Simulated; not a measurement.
# OH on Pb(110): change of the work function

How does OH on the longbridge site change the work function of Pb(110) as the layer fills?

Main program and level: unnamed code; plane-wave DFT, PBE, built-in PAW, in the first sound run; inputs show where later runs differ.

## Step 1: The structure

The cell holds 5 atoms: 5 Pb. Cell: a = 4.950 Å, b = 3.500 Å, c = 25.000 Å, α = 90.0°, β = 90.0°, γ = 90.0°. Vacuum lies along c.

Coordinates:

```cif
data_structure
_symmetry_space_group_name_H-M 'P 1'
_symmetry_Int_Tables_number 1
_cell_length_a 4.9500
_cell_length_b 3.5002
_cell_length_c 25.0004
_cell_angle_alpha 90.000
_cell_angle_beta 90.000
_cell_angle_gamma 90.000
_cell_volume 433.15
loop_
_atom_site_label
_atom_site_type_symbol
_atom_site_fract_x
_atom_site_fract_y
_atom_site_fract_z
_atom_site_occupancy
Pb1 Pb 0.00000 0.00000 0.35999 1
Pb2 Pb 0.50000 0.50000 0.43000 1
Pb3 Pb 0.00000 0.00000 0.50000 1
Pb4 Pb 0.50000 0.50000 0.57000 1
Pb5 Pb 0.00000 0.00000 0.64001 1
```

## Step 2: The clean slab

The bare slab comes first, as the zero from which every change is counted. The two lowest layers are held at bulk places and the upper ones relax. The dipole correction removes the false field that a one-sided slab makes across the periodic vacuum, so each face gets a flat vacuum level of its own.

input.yaml

```yaml
crystal:
  lattice:
    - [4.95, 0.0, 0.0]
    - [0.0, 3.5001785669, 0.0]
    - [0.0, 0.0, 25.0003571337]
  atoms:
    - { symbol: Pb, position: [0.0, 0.0, 0.3599948573] }
    - { symbol: Pb, position: [0.5, 0.5, 0.4299974287] }
    - { symbol: Pb, position: [0.0, 0.0, 0.5] }
    - { symbol: Pb, position: [0.5, 0.5, 0.5700025713] }
    - { symbol: Pb, position: [0.0, 0.0, 0.6400051427] }
kpoints:
  mp_grid: { grid: [6, 9, 1] }
hamiltonian:
  xc: pbe
scf:
  occupations: { method: fermi_dirac, width: 0.1 }
  convergence: { dr2_threshold: 1.0e-08 }
efield:
  axis: 3
  dipole_correction: true
  ramp_position: 0.97
  ramp_width: 0.06
relax:
  f_tol: 0.02
  max_steps: 60
  constraints: [{ sites: [0, 1] }]
output:
  write_potential: true
  write_density: true
  volumetric_format: npy
```

Launch:

```
> dft run input.yaml --threads 4 --pin off --max-ram 12288MiB --backend cpu --events-out ev --progress --plain --runs-dir out
```

Numbers of over 12 decimals in the logs are rounded to 6 here.

The program printed:

```text
Engine: dft, aarch64-unknown-linux-gnu
Pseudopotentials: kind: paw
Pseudopotential: Pb, paw, valence charge 14, recommended cutoff 420 eV (normal), Pb.paw
Functional definition: PBE
  parameter kappa = 0.804
  parameter beta = 0.066725
  exchange = pbe_x(kappa = kappa, mu = beta*pi^2/3)
  correlation = pbe_c(beta = beta)
Crystal: 5 atoms, lattice volume = 433.153 Å³
Basis set: ecut = 420 eV, 8469 PW (Γ), exchange–correlation on 72×48×360 points (8 copies of the dense FFT grid, shifted against one another)
Bands: 42, of which v1, the nominal top of the filled ones, is band 35 counted from 1 (34 counted from 0)
Symmetry: 4 space group operations
k-points: 20 of 54
Non-local potential: Pb, projectors of the file, l = 0: 2, l = 1: 2, l = 2: 2, l = 3: 2
PAW form: soft (Blöchl's): semilocal exchange-correlation on the pseudo side does not see the compensation charge
PAW one-centre angular grid: Pb, 590 points (default); XC on 64 Gauss nodes
Initial density: superposition of atomic densities (neutral atoms: chi_scale 0, normalization atom), corrected by the library's trained network
Initial wavefunctions: pseudopotential atomic-orbital guess
Functional: x = pbe(κ = 0.804, μ = 0.219515), c = pbe(β = 0.066725)
SCF iter   1: F=—  HF=-59531.308527 eV  |F-HF|=—  |Δ(HF+E_count)|=         —  Δρ=9.04e-4  dr2=2.51e-2  ethr=1.77e-3  p=0.000 e·Å  D=8.96e-15 V/Å  ΔV_dip=-0.00 eV  dr2_dipole=5.36e-8  V_vac-E_F(+/−)=3.57/3.57 eV  ⟨swp⟩=8.7  Hψ=3744  notcnv=0
efield: sawtooth ramp at fractional position 0.9700 (set: `efield.ramp_position`, or a place that a band, a saddle search or an elastic batch's reference lends), width 0.0600; the density the first Hamiltonian is built on has a dipole p = 0.000 e·Å; the dipole correction subtracts the counter field D = 8.96e-15 V/Å, which shifts the + side's vacuum level by -0.00 eV against the − side's; the planar-averaged density in the ramp window peaks in size at 7.3e-6 e/Å³
preconditioner: auto → LDOS  [metal: Δε(μ)=0.038 eV  Ē_g=15.531 eV  σ=0.100 eV  W_gap=0.09  n_scr=56 (ndim 8)  ℏωp=14.9 eV  f_vac=0.580  D(μ)=3.91/eV (n_scr^D=12)  β→1.0]
SCF iter   2: F=—  HF=-59531.309536 eV  |F-HF|=—  |Δ(HF+E_count)|=   1.01e-3  Δρ=3.46e-4  dr2=5.80e-4  ethr=3.58e-5  p=-0.000 e·Å  D=-2.64e-6 V/Å  ΔV_dip=0.00 eV  dr2_dipole=4.47e-8  V_vac-E_F(+/−)=3.64/3.64 eV  ⟨swp⟩=3.3  Hψ=1795  notcnv=0  defer=1
SCF iter   3: F=—  HF=-59531.309758 eV  |F-HF|=—  |Δ(HF+E_count)|=   2.22e-4  Δρ=2.55e-4  dr2=4.81e-4  ethr=8.28e-7  p=-0.000 e·Å  D=-9.42e-7 V/Å  ΔV_dip=0.00 eV  dr2_dipole=8.87e-10  V_vac-E_F(+/−)=3.66/3.66 eV  ⟨swp⟩=2.2  Hψ=1591  notcnv=0  defer=1
SCF iter   4: F=—  HF=-59531.309639 eV  |F-HF|=—  |Δ(HF+E_count)|=   1.19e-4  Δρ=4.75e-5  dr2=1.80e-5  ethr=6.87e-7  p=-0.000 e·Å  D=-5.70e-7 V/Å  ΔV_dip=0.00 eV  dr2_dipole=1.05e-9  V_vac-E_F(+/−)=3.67/3.67 eV  ⟨swp⟩=2.0  Hψ=1535  notcnv=0  defer=1
SCF iter   5: F=—  HF=-59531.309632 eV  |F-HF|=—  |Δ(HF+E_count)|=   6.63e-6  Δρ=1.89e-5  dr2=2.06e-6  ethr=2.58e-8  p=0.000 e·Å  D=2.22e-7 V/Å  ΔV_dip=-0.00 eV  dr2_dipole=5.69e-13  V_vac-E_F(+/−)=3.67/3.67 eV  ⟨swp⟩=2.0  Hψ=1539  notcnv=0  defer=1
SCF iter   6: F=—  HF=-59531.309660 eV  |F-HF|=—  |Δ(HF+E_count)|=   2.79e-5  Δρ=4.54e-6  dr2=2.53e-7  ethr=2.95e-9  p=0.000 e·Å  D=1.64e-7 V/Å  ΔV_dip=-0.00 eV  dr2_dipole=3.57e-12  V_vac-E_F(+/−)=3.67/3.67 eV  ⟨swp⟩=2.0  Hψ=1545  notcnv=0  defer=1
SCF iter   7: F=—  HF=-59531.309660 eV  |F-HF|=—  |Δ(HF+E_count)|=   1.06e-7  Δρ=1.02e-6  dr2=1.09e-8  ethr=3.62e-10  p=0.000 e·Å  D=4.84e-8 V/Å  ΔV_dip=-0.00 eV  dr2_dipole=1.59e-13  V_vac-E_F(+/−)=3.67/3.67 eV  ⟨swp⟩=2.9  Hψ=1638  notcnv=0  defer=1
SCF iter   8: F=-59531.309660 eV  HF=-59531.309660 eV  |F-HF|=4.37e-11  |Δ(HF+E_count)|=   1.26e-8  Δρ=2.81e-7  dr2=5.90e-10  ethr=1.43e-11  p=0.000 e·Å  D=8.51e-9 V/Å  ΔV_dip=-0.00 eV  dr2_dipole=3.32e-15  V_vac-E_F(+/−)=3.67/3.67 eV  ⟨swp⟩=9.2  Hψ=5533  notcnv=0
SCF 1 converged in 8 iterations: F = -59531.309660 eV  dr2 = 5.90e-10
  greatest PAW one-centre occupation: 0.979 electrons in one spin orbital (limit 2), on the Pb atom at site 4 (counted from 0), in its partial waves of l = 2
relax step   1: F+E_penalty+E_count = -59531.30966026 eV  Δ(F+E_penalty+E_count) = +0.000e0 eV  max|allowed force component| = 3.240e-1 eV/Å  Δτ_max = 0.0000 Å  (8 SCF iters, accepted)
Initial density: handed on by an earlier stage of this run
Initial wavefunctions: those handed on with the density
iter 1 solved again at ethr=1.41e-5 eV; its pass at ethr=3.10e-3 eV (dr2=9.86e-3 eV) is discarded
SCF iter   1: F=—  HF=-59531.335035 eV  |F-HF|=—  |Δ(HF+E_count)|=         —  Δρ=5.66e-4  dr2=1.09e-2  ethr=1.41e-5  p=0.000 e·Å  D=8.07e-8 V/Å  ΔV_dip=-0.00 eV  dr2_dipole=3.39e-3  V_vac-E_F(+/−)=3.68/3.68 eV  ⟨swp⟩=2.0  Hψ=2994  notcnv=0  defer=2
efield: sawtooth ramp at fractional position 0.9700 (set: `efield.ramp_position`, or a place that a band, a saddle search or an elastic batch's reference lends), width 0.0600; the density the first Hamiltonian is built on has a dipole p = 0.000 e·Å; the dipole correction subtracts the counter field D = 8.07e-8 V/Å, which shifts the + side's vacuum level by -0.00 eV against the − side's; the planar-averaged density in the ramp window peaks in size at 4.5e-7 e/Å³
preconditioner: auto → LDOS  [metal: Δε(μ)=0.011 eV  Ē_g=15.551 eV  σ=0.100 eV  W_gap=0.03  n_scr=56 (ndim 8)  ℏωp=14.9 eV  f_vac=0.581  D(μ)=3.94/eV (n_scr^D=12)  β→1.0]
SCF iter   2: F=—  HF=-59531.334228 eV  |F-HF|=—  |Δ(HF+E_count)|=   8.07e-4  Δρ=1.55e-4  dr2=8.50e-4  ethr=1.41e-5  p=-0.002 e·Å  D=-8.05e-4 V/Å  ΔV_dip=0.02 eV  dr2_dipole=2.88e-4  V_vac-E_F(+/−)=3.69/3.67 eV  ⟨swp⟩=1.5  Hψ=848  notcnv=0  defer=2
SCF iter   3: F=—  HF=-59531.334272 eV  |F-HF|=—  |Δ(HF+E_count)|=   4.33e-5  Δρ=1.08e-4  dr2=7.84e-5  ethr=1.21e-6  p=-0.002 e·Å  D=-8.61e-4 V/Å  ΔV_dip=0.02 eV  dr2_dipole=7.25e-6  V_vac-E_F(+/−)=3.69/3.67 eV  ⟨swp⟩=3.0  Hψ=1617  notcnv=0  defer=2
SCF iter   4: F=—  HF=-59531.334250 eV  |F-HF|=—  |Δ(HF+E_count)|=   2.20e-5  Δρ=2.41e-5  dr2=8.84e-6  ethr=1.12e-7  p=-0.002 e·Å  D=-8.13e-4 V/Å  ΔV_dip=0.02 eV  dr2_dipole=1.20e-6  V_vac-E_F(+/−)=3.69/3.67 eV  ⟨swp⟩=2.0  Hψ=1539  notcnv=0  defer=2
SCF iter   5: F=—  HF=-59531.334281 eV  |F-HF|=—  |Δ(HF+E_count)|=   3.18e-5  Δρ=5.79e-6  dr2=4.61e-7  ethr=1.26e-8  p=-0.002 e·Å  D=-7.61e-4 V/Å  ΔV_dip=0.02 eV  dr2_dipole=3.38e-9  V_vac-E_F(+/−)=3.69/3.67 eV  ⟨swp⟩=2.9  Hψ=1583  notcnv=0  defer=2
SCF iter   6: F=—  HF=-59531.334281 eV  |F-HF|=—  |Δ(HF+E_count)|=   7.40e-8  Δρ=2.87e-6  dr2=6.06e-8  ethr=6.59e-10  p=-0.002 e·Å  D=-7.18e-4 V/Å  ΔV_dip=0.02 eV  dr2_dipole=4.79e-9  V_vac-E_F(+/−)=3.69/3.67 eV  ⟨swp⟩=2.8  Hψ=1572  notcnv=0  defer=2
SCF iter   7: F=-59531.334281 eV  HF=-59531.334281 eV  |F-HF|=3.74e-9  |Δ(HF+E_count)|=   2.82e-9  Δρ=5.51e-7  dr2=2.33e-9  ethr=1.43e-11  p=-0.002 e·Å  D=-7.02e-4 V/Å  ΔV_dip=0.02 eV  dr2_dipole=3.54e-10  V_vac-E_F(+/−)=3.69/3.67 eV  ⟨swp⟩=9.9  Hψ=6214  notcnv=0
SCF 2 converged in 7 iterations: F = -59531.334281 eV  dr2 = 2.33e-9
  greatest PAW one-centre occupation: 0.979 electrons in one spin orbital (limit 2), on the Pb atom at site 0 (counted from 0), in its partial waves of l = 2
relax step   2: F+E_penalty+E_count = -59531.33428150 eV  Δ(F+E_penalty+E_count) = -2.462e-2 eV  max|allowed force component| = 9.831e-2 eV/Å  Δτ_max = 0.1002 Å  (7 SCF iters, accepted)
SCF iter   1: F=—  HF=-59531.337286 eV  |F-HF|=—  |Δ(HF+E_count)|=         —  Δρ=2.97e-4  dr2=9.08e-4  ethr=3.44e-5  p=-0.002 e·Å  D=-7.02e-4 V/Å  ΔV_dip=0.02 eV  dr2_dipole=2.04e-4  V_vac-E_F(+/−)=3.69/3.68 eV  ⟨swp⟩=3.8  Hψ=2238  notcnv=0  defer=3
efield: sawtooth ramp at fractional position 0.9700 (set: `efield.ramp_position`, or a place that a band, a saddle search or an elastic batch's reference lends), width 0.0600; the density the first Hamiltonian is built on has a dipole p = -0.002 e·Å; the dipole correction subtracts the counter field D = -7.02e-4 V/Å, which shifts the + side's vacuum level by +0.02 eV against the − side's; the planar-averaged density in the ramp window peaks in size at 5.2e-7 e/Å³
preconditioner: auto → LDOS  [metal: Δε(μ)=0.014 eV  Ē_g=15.566 eV  σ=0.100 eV  W_gap=0.03  n_scr=56 (ndim 8)  ℏωp=14.9 eV  f_vac=0.582  D(μ)=3.95/eV (n_scr^D=12)  β→1.0]
SCF iter   2: F=—  HF=-59531.337177 eV  |F-HF|=—  |Δ(HF+E_count)|=   1.09e-4  Δρ=8.02e-5  dr2=5.76e-5  ethr=1.30e-6  p=-0.003 e·Å  D=-1.13e-3 V/Å  ΔV_dip=0.03 eV  dr2_dipole=3.45e-6  V_vac-E_F(+/−)=3.70/3.67 eV  ⟨swp⟩=2.0  Hψ=1201  notcnv=0  defer=3
SCF iter   3: F=—  HF=-59531.337190 eV  |F-HF|=—  |Δ(HF+E_count)|=   1.26e-5  Δρ=4.85e-5  dr2=1.71e-5  ethr=8.23e-8  p=-0.003 e·Å  D=-1.15e-3 V/Å  ΔV_dip=0.03 eV  dr2_dipole=2.49e-7  V_vac-E_F(+/−)=3.70/3.67 eV  ⟨swp⟩=2.0  Hψ=1555  notcnv=0  defer=3
SCF iter   4: F=—  HF=-59531.337192 eV  |F-HF|=—  |Δ(HF+E_count)|=   2.30e-6  Δρ=1.69e-5  dr2=1.97e-6  ethr=2.44e-8  p=-0.003 e·Å  D=-1.13e-3 V/Å  ΔV_dip=0.03 eV  dr2_dipole=6.23e-9  V_vac-E_F(+/−)=3.70/3.67 eV  ⟨swp⟩=2.0  Hψ=1550  notcnv=0  defer=3
SCF iter   5: F=—  HF=-59531.337224 eV  |F-HF|=—  |Δ(HF+E_count)|=   3.16e-5  Δρ=3.86e-6  dr2=1.31e-7  ethr=2.81e-9  p=-0.003 e·Å  D=-1.11e-3 V/Å  ΔV_dip=0.03 eV  dr2_dipole=2.23e-8  V_vac-E_F(+/−)=3.70/3.67 eV  ⟨swp⟩=2.0  Hψ=1498  notcnv=0  defer=3
SCF iter   6: F=—  HF=-59531.337224 eV  |F-HF|=—  |Δ(HF+E_count)|=   3.14e-8  Δρ=1.68e-6  dr2=2.43e-8  ethr=1.87e-10  p=-0.003 e·Å  D=-1.09e-3 V/Å  ΔV_dip=0.03 eV  dr2_dipole=2.19e-10  V_vac-E_F(+/−)=3.70/3.67 eV  ⟨swp⟩=2.0  Hψ=1549  notcnv=0  defer=3
SCF iter   7: F=-59531.337224 eV  HF=-59531.337224 eV  |F-HF|=1.80e-9  |Δ(HF+E_count)|=   5.62e-9  Δρ=3.54e-7  dr2=1.12e-9  ethr=1.43e-11  p=-0.003 e·Å  D=-1.09e-3 V/Å  ΔV_dip=0.03 eV  dr2_dipole=1.92e-10  V_vac-E_F(+/−)=3.70/3.67 eV  ⟨swp⟩=9.5  Hψ=5708  notcnv=0
SCF 3 converged in 7 iterations: F = -59531.337224 eV  dr2 = 1.12e-9
relax step   3: F+E_penalty+E_count = -59531.33722378 eV  Δ(F+E_penalty+E_count) = -2.942e-3 eV  max|allowed force component| = 1.296e-2 eV/Å  Δτ_max = 0.0374 Å  (7 SCF iters, accepted)
NSCF: frozen V_eff on 20 k-points
the band table was solved once a step of the walk had ended and its energy, with any forces and stress, was formed, with the checks that follow a solve (4236 applications of the Hamiltonian). They found nothing against the state; the energy, forces and stress were not computed again (output.eigenvalues in the input reference)
WARN: The output density's exchange-correlation potential varies sharply where the density is thin. Do not read a vacuum level from v_tot or v_xc, or from such a field of the output density. On a cell that repeats whose density bears no net charge and no dipole along the vacuum's axis use v_es (v_loc + v_h of the components); under efield.dipole_correction with no amplitude use v_es + v_field, which holds any externa [...]
SCF converged after 7 iterations
Free energy (F): -59531.337224 eV
Harris-Foulkes:  -59531.337224 eV  (|F-HF|=1.80e-9)
Internal energy: -59531.217608 eV  (E = F + TS)
E sigma→0 (E₀):  -59531.277416 eV
Entropy (-TS):   -0.119615 eV (-23.923 meV/atom)
Fermi energy:    1.449110 eV
Dipole field:    D = -0.001073 V/Å  (p = -0.002570 e·Å, saw-weighted, corrected)
Work function:   Φ+ = 3.6981 eV   Φ− = 3.6713 eV
Levels:          The Fermi level and band energies are counted from a zero that moves with the ramp; work functions are not
--- Per-component energies (eV) ---
  E_band       = -846.001258
  E_kinetic    = 1441.341269
  E_local      = -50659.056200  (includes V_loc(G=0)·N_el)
  E_nonlocal   = 1747.590114
  E_hartree    = 24478.520930
  E_xc         = -1101.375292
  E_vxc        = -658.990617  (∫ρ·V_xc dr)
  E_paw        = -52027.904077  (= ΣΔE_a)
  E_vpaw       = -1673.925556  (= ΣTr[D̂ρ^β])
  E_aug_tail   = 0.000243  (compensation charges beyond the density's cutoff)
  E_efield     = 0.000001  (sawtooth field / dipole correction)
  E_vefield    = 0.001088  (∫n·V_field dr)
  E_ewald      = 16589.665404
  E_smearing   = -0.119615  (= −TS)
  E_closure    = 0.000000  (closes the sum)
  Σ components = -59531.337224   (vs F -59531.337224, Δ=0.00e0)
--- Forces (eV/Å), atoms counted from 1 ---
  atom   1  Pb     0.00000000     0.00000000     0.22668086
  atom   2  Pb     0.00000000     0.00000000    -0.22507630
  atom   3  Pb     0.00000000     0.00000000    -0.01295983
  atom   4  Pb     0.00000000     0.00000000     0.00259873
  atom   5  Pb     0.00000000     0.00000000     0.00875680
  max |Σ_I F_I| component: 2.61e-7 eV/Å
--- Band table (eV; the first three rows and the last of 20) ---
  k-point 0: bands = [... 31 lower, -0.0954, 0.0669, 0.5492, 1.9367, 2.0225, 2.2347, 3.9987, 4.3182, ... 3 higher]
  k-point 1: bands = [... 31 lower, 0.0817, 0.1172, 0.6413, 1.9788, 2.1630, 2.3799, 2.7503, 3.7768, ... 3 higher]
  k-point 2: bands = [... 31 lower, 0.0167, 0.5267, 0.6002, 1.1348, 2.0372, 2.1432, 2.5579, 2.8464, ... 3 higher]
  k-point 19: bands = [... 31 lower, -2.0262, -1.0827, -0.9651, 0.2260, 0.8160, 0.8752, 2.4011, 2.8905, ... 3 higher]
--- Relaxed structure (3 steps of the walk, 3 accepted, 0 SCFs on fresh bases) ---
  F+E_penalty+E_count = -59531.33722378 eV   max|allowed force component| = 1.296e-2 eV/Å
  atoms:
    - { symbol: Pb, position: [0.0, 0.0, 0.359995] }
    - { symbol: Pb, position: [0.5, 0.5, 0.429997] }
    - { symbol: Pb, position: [0.0, 0.0, 0.500185] }
    - { symbol: Pb, position: [0.5, 0.5, 0.575207] }
    - { symbol: Pb, position: [0.0, 0.0, 0.637503] }
```

Elapsed: 26 s, on 4 threads of Arm Neoverse V1, shared host; peak memory 0.87 GiB; 99 s of CPU time.

Relaxation path:

```csv
step,energy less that of the first step (eV),largest force component (eV/Å)
1,0.0000,0.3240
2,-0.0246,0.0983
3,-0.0276,0.0130
```

Forces are held to the 4 operations that the run works with; a distortion that breaks them can't arise in this run.

The atoms that moved most (Å):

```csv
atom,dx,dy,dz,length
Pb4,0.000,0.000,0.130,0.130
Pb5,0.000,0.000,-0.063,0.063
```

Final coordinates:

```cif
data_structure
_symmetry_space_group_name_H-M 'P 1'
_symmetry_Int_Tables_number 1
_cell_length_a 4.9500
_cell_length_b 3.5002
_cell_length_c 25.0004
_cell_angle_alpha 90.000
_cell_angle_beta 90.000
_cell_angle_gamma 90.000
_cell_volume 433.15
loop_
_atom_site_label
_atom_site_type_symbol
_atom_site_fract_x
_atom_site_fract_y
_atom_site_fract_z
_atom_site_occupancy
Pb1 Pb 0.00000 0.00000 0.35999 1
Pb2 Pb 0.50000 0.50000 0.43000 1
Pb3 Pb 0.00000 0.00000 0.50018 1
Pb4 Pb 0.50000 0.50000 0.57521 1
Pb5 Pb 0.00000 0.00000 0.63750 1
```

This step gave:

| Item | Value |
| --- | --- |
| energy at zero smearing | -59531.2774 eV |
| work function, upper face | 3.698 eV |
| work function, lower face | 3.671 eV |
| dipole along the normal | -0.002570 e·Å |
| step between the vacuum levels | 0.02684 eV |

Running mean over 1.75 Å of the planar mean; the ramp of the sawtooth is left out. Table of electron's electrostatic potential energy less the Fermi level by z:

```csv
z (Å),electron's electrostatic potential energy less the Fermi level (eV)
4,3.67
5,3.67
6,3.63
7,3.22
8,-0.316
9,-4.77
10,-5.44
11,-5.45
12,-5.47
13,-4.96
14,-5.13
15,-6.43
16,-5.09
17,0.0124
18,3.31
19,3.66
20,3.69
21,3.70
```

The relaxation took 3 steps and lowered the energy by 0.028 eV; the largest force on the free atoms ends at 0.013 eV/Å.

The work function of the upper face is 3.70 eV.

(Continued in part 2 of 5.)

[Logs are printed without paths, hosts, clocks, repeated set-up lines and the standing remarks that a program may print on its own settings, such as how far it seeks lower states.]

[Hosts, paths, dates, database ids (printed as entryN), source tags and the programs' standing remarks are cut or masked in the printed files.]

[Maps of the electrostatic potential energy from the program leave out the sawtooth potential of an applied field or a dipole correction, so their vacuum need not be flat; planar profiles and work functions include it.]
